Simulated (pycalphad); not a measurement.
CALPHAD calculation (pycalphad, COST 507 light-alloy database (1999)), 1 atm. The database dates from 1999; later assessments differ in places, in temperatures and in the compounds included. Diffusion is slow at the low end, where real alloys seldom reach equilibrium.

Molar enthalpy of Zr-3.951Al (wt.%) in equilibrium (SER reference):

| T (K) | H (kJ/mol) | phases |
|---|---|---|
| 2300 | 75.02 | LIQUID |
| 2220 | 71.75 | LIQUID |
| 2140 | 68.48 | LIQUID |
| 2060 | 65.22 | LIQUID |
| 2020 | 63.61 | LIQUID |
| 1980 | 62.01 | LIQUID |
| 1900 | 51.44 | LIQUID + BCC_A2 |
| 1820 | 40.86 | BCC_A2 + LIQUID |
| 1780 | 38.09 | BCC_A2 |
| 1740 | 36.81 | BCC_A2 |
| 1660 | 34.30 | BCC_A2 |
| 1580 | 31.83 | BCC_A2 |
| 1500 | 29.40 | BCC_A2 |
| 1420 | 27.02 | BCC_A2 |
| 1340 | 24.67 | BCC_A2 |
| 1260 | 22.35 | BCC_A2 |
| 1180 | 15.62 | HCP_A3 + ALZR3 |
| 1100 | 12.32 | HCP_A3 + ALZR3 |
| 1020 | 9.25 | HCP_A3 + ALZR3 |
| 940 | 6.34 | HCP_A3 + ALZR3 |
| 860 | 3.56 | HCP_A3 + ALZR3 |
| 780 | 0.90 | HCP_A3 + ALZR3 |
| 700 | -1.66 | HCP_A3 + ALZR3 |
| 620 | -4.13 | HCP_A3 + ALZR3 |
| 540 | -6.51 | HCP_A3 + ALZR3 |

Cooling from 1980 K to 1780 K, across the freezing range, releases 23.9 kJ/mol, or 287 J/g. The slope is 40 J/(mol K) in the liquid and 32 J/(mol K) just below the solidus, where it includes any heat of precipitation. Liquidus 1964 K, solidus 1806 K. Changes were sought between steps of 40 K, so a narrower field can be missed.

Database names, with the compositions (at.%) that they take in these runs: ALZR3: Zr 75 Al 25. BCC_A2 is bcc; HCP_A3 is hcp.
